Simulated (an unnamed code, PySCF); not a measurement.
Dissociation curve of CH2O2, SMILES O=CO. The O1–H5 bond (O1 also carries C; H5 carries nothing else) is stretched with both fragments frozen at the PBE0/def2-TZVP optimised geometry.

- UKS-M06-2X/6-31G* = PySCF 2.14.0 with unrestricted M06-2X/6-31G*, spherical d
- RKS-M06-2X/6-31G* = PySCF 2.14.0 with restricted M06-2X/6-31G*, spherical d
- MRCISD+Q = FIC MRCISD+Q on CASSCF(2,2)/cc-pVTZ, frozen core run with the unnamed code
- UKS-B3LYP = unrestricted B3LYP/cc-pVTZ (unnamed code)

Energies are in kcal/mol, each relative to the lowest point of its own curve near equilibrium.

```json
[
 {"R / Å": "0.78", "UKS-M06-2X/6-31G*": "34.8", "RKS-M06-2X/6-31G*": "34.8", "MRCISD+Q": "32.1", "UKS-B3LYP": "32.7"},
 {"R / Å": "0.83", "UKS-M06-2X/6-31G*": "16.8", "RKS-M06-2X/6-31G*": "16.8", "MRCISD+Q": "15.0", "UKS-B3LYP": "15.6"},
 {"R / Å": "0.87", "UKS-M06-2X/6-31G*": "7.9", "RKS-M06-2X/6-31G*": "7.9", "MRCISD+Q": "6.7", "UKS-B3LYP": "7.2"},
 {"R / Å": "0.91", "UKS-M06-2X/6-31G*": "2.7", "RKS-M06-2X/6-31G*": "2.7", "MRCISD+Q": "2.1", "UKS-B3LYP": "?"},
 {"R / Å": "0.93", "UKS-M06-2X/6-31G*": "1.2", "RKS-M06-2X/6-31G*": "1.2", "MRCISD+Q": "?", "UKS-B3LYP": "1.0"},
 {"R / Å": "0.97", "UKS-M06-2X/6-31G*": "0.0", "RKS-M06-2X/6-31G*": "0.0", "MRCISD+Q": "0.0", "UKS-B3LYP": "0.0"},
 {"R / Å": "1.00", "UKS-M06-2X/6-31G*": "0.3", "RKS-M06-2X/6-31G*": "0.3", "MRCISD+Q": "0.6", "UKS-B3LYP": "?"},
 {"R / Å": "1.04", "UKS-M06-2X/6-31G*": "2.1", "RKS-M06-2X/6-31G*": "2.1", "MRCISD+Q": "2.7", "UKS-B3LYP": "2.3"},
 {"R / Å": "1.05", "UKS-M06-2X/6-31G*": "2.7", "RKS-M06-2X/6-31G*": "2.7", "MRCISD+Q": "3.4", "UKS-B3LYP": "2.9"},
 {"R / Å": "1.11", "UKS-M06-2X/6-31G*": "7.7", "RKS-M06-2X/6-31G*": "7.7", "MRCISD+Q": "8.8", "UKS-B3LYP": "8.0"},
 {"R / Å": "1.21", "UKS-M06-2X/6-31G*": "19.2", "RKS-M06-2X/6-31G*": "19.2", "MRCISD+Q": "20.7", "UKS-B3LYP": "19.2"},
 {"R / Å": "1.33", "UKS-M06-2X/6-31G*": "35.3", "RKS-M06-2X/6-31G*": "35.3", "MRCISD+Q": "36.9", "UKS-B3LYP": "34.7"},
 {"R / Å": "1.44", "UKS-M06-2X/6-31G*": "50.4", "RKS-M06-2X/6-31G*": "50.4", "MRCISD+Q": "51.6", "UKS-B3LYP": "49.0"},
 {"R / Å": "1.58", "UKS-M06-2X/6-31G*": "68.8", "RKS-M06-2X/6-31G*": "68.8", "MRCISD+Q": "68.6", "UKS-B3LYP": "66.1"},
 {"R / Å": "1.75", "UKS-M06-2X/6-31G*": "89.0", "RKS-M06-2X/6-31G*": "89.3", "MRCISD+Q": "85.8", "UKS-B3LYP": "84.2"},
 {"R / Å": "1.95", "UKS-M06-2X/6-31G*": "103.5", "RKS-M06-2X/6-31G*": "110.2", "MRCISD+Q": "100.2", "UKS-B3LYP": "98.4"},
 {"R / Å": "2.17", "UKS-M06-2X/6-31G*": "110.6", "RKS-M06-2X/6-31G*": "129.4", "MRCISD+Q": "109.8", "UKS-B3LYP": "107.2"},
 {"R / Å": "2.36", "UKS-M06-2X/6-31G*": "113.7", "RKS-M06-2X/6-31G*": "?", "MRCISD+Q": "114.3", "UKS-B3LYP": "111.5"},
 {"R / Å": "2.62", "UKS-M06-2X/6-31G*": "116.1", "RKS-M06-2X/6-31G*": "?", "MRCISD+Q": "117.3", "UKS-B3LYP": "114.7"},
 {"R / Å": "2.95", "UKS-M06-2X/6-31G*": "117.3", "RKS-M06-2X/6-31G*": "171.9", "MRCISD+Q": "118.7", "UKS-B3LYP": "116.7"},
 {"R / Å": "3.40", "UKS-M06-2X/6-31G*": "—", "RKS-M06-2X/6-31G*": "?", "MRCISD+Q": "119.3", "UKS-B3LYP": "117.6"}
]
```

**Question.** Fill in the missing entries.

**Answer.** 
- 0.91, UKS-B3LYP: 2.4
- 0.93, MRCISD+Q: 0.8
- 1.00, UKS-B3LYP: 0.5
- 2.36, RKS-M06-2X/6-31G*: 143.0
- 2.62, RKS-M06-2X/6-31G*: 157.8
- 3.40, RKS-M06-2X/6-31G*: 184.8

A dash means that the run gave no value there, or that the column was ended at a point which the program doubted or which failed a test of continuity chosen for this set; such a test can also cut sound points.

The unrestricted solution behind UKS-M06-2X/6-31G* changes between 2.95 and 3.40 Å, which can leave a kink. The unrestricted determinant behind UKS-M06-2X/6-31G* is spin-contaminated at 1.75 to 2.95 Å (<S²> up to 1.0, against 0.00 for a pure singlet). The restricted form behind RKS-M06-2X/6-31G* keeps the bonding electrons paired and can't separate into open-shell fragments. The unrestricted determinant behind UKS-B3LYP is spin-contaminated at 1.75 to 3.40 Å (<S²> up to 1.0, against 0.00 for a pure singlet).
